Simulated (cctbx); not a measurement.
# A disordered crystal of nominal CrBr4

Cell a = 12.4730 Å, b = 6.7570 Å, c = 8.5560 Å, α = 90.00°, β = 130.74°, γ = 90.00°; space group C2/m (no. 12); nominal formula CrBr4.

Simulated single-crystal data (cctbx): Ag Kα, λ = 0.56087 Å, to d = 0.77 Å, 50 % of the full sphere, strongest reflection 40000 counts, noise from counting, a 2 % proportional error and a noise floor of 4 counts (s.d.); no absorption.

With every site full:

```text
Rint 0.016, 615 unique reflections to 0.77 A
cycle     R1     wR2    GooF  max shift (A)
   1  0.1741  0.4118  15.124   0.00245
   2  0.0424  0.1495   5.490   0.00001
final R1 0.0424 wR2 0.1495 GooF 5.490  parameters 26  data/parameter 23.7
atom        x        y        z      Ueq    occ   su(xyz)  su(Uiso or U11)
Br1    0.32371  0.50000  0.85483   0.0028  1.000  0.00022  0.0007
Br2    0.71254  0.00000  0.18393   0.0161  1.000  0.00028  0.0009
Br3    0.97521  0.25908  0.70296   0.0011  1.000  0.00015  0.0006
Cr1    0.00000  0.29541  0.00000   0.0020  1.000  0.00037  0.0011
difference map: max 2.65 min -4.04 rms 0.50
Q1    0.1547  0.0000  0.1063    4    2.68  0.26 A from Br1
Q2    0.0398  0.2960  0.3026    8    2.39  0.30 A from Br3
Q3    0.0000  0.2957  0.0000    4    2.05  0.00 A from Cr1
Q4    0.1849  0.0000  0.2076    4    1.40  0.47 A from Br1
Q5    0.0192  0.5000  0.2234    4    1.24  1.73 A from Br3
Q6    0.2162  0.3433  0.2261    8    0.93  1.11 A from Br2
```

With the occupancies of the suspect sites free, each still typed as its main element:

```text
Rint 0.016, 615 unique reflections to 0.77 A
cycle     R1     wR2    GooF  max shift (A)
   1  0.1316  0.3406  12.521   0.00123
   9  0.0112  0.0262   0.964   0.00001
final R1 0.0112 wR2 0.0262 GooF 0.963  parameters 27  data/parameter 22.8
atom        x        y        z      Ueq    occ   su(xyz)  su(Uiso or U11)
Br1    0.32388  0.50000  0.85517   0.0059  1.000  0.00004  0.0001
Br2    0.71264  0.00000  0.18404   0.0054  0.754  0.00005  0.0002
Br3    0.97519  0.25917  0.70297   0.0042  1.000  0.00003  0.0001
Cr1    0.00000  0.29557  0.00000   0.0050  1.000  0.00007  0.0002
su of occupancy Br2: 0.002
difference map: max 0.48 min -0.40 rms 0.11
Q1    0.0466  0.0000  0.4033    4    0.49  1.91 A from Br3
Q2    0.1240  0.0000  0.5868    4    0.42  1.67 A from Br2
Q3    0.1469  0.0000  0.3164    4    0.40  1.73 A from Br1
Q4    0.0397  0.5000  0.2342    4    0.39  1.76 A from Br3
Q5    0.1875  0.2888  0.0690    8    0.38  1.64 A from Br2
Q6    0.1542  0.5000  0.6597    4    0.37  1.63 A from Br1
```

**Question.** What is the disorder?

X-rays count electrons. Br2 refines to 0.754(0.002), or 26.4 electrons; the site truly holds 0.75 Br, 26.2 electrons, which is 0.750 of Br. A value under 1 can't tell vacancies from a lighter guest, and one over 1 needs a heavier guest; chemistry or a second radiation must settle which. Occupancy correlates with U and the scale, so the match is approximate.

Freeing them takes R1 from 0.0424 to 0.0112 and GooF from 5.49 to 0.96.

The model is made up (kin elements in a known structure type, no relaxation), so it says nothing on whether the phase exists.

Run times and hardware (cctbx, CrBr4), all on 1 thread of Arm Neoverse N1, shared host:

| run | wall time |
| --- | --- |
| refinement (altered settings) | 0.59 s |
| refinement | 0.91 s |

[Middle refinement cycles are left out of these outputs.]

[Logs are printed without paths, hosts, clocks, repeated set-up lines and the standing remarks that a program may print on its own settings, such as how far it seeks lower states.]
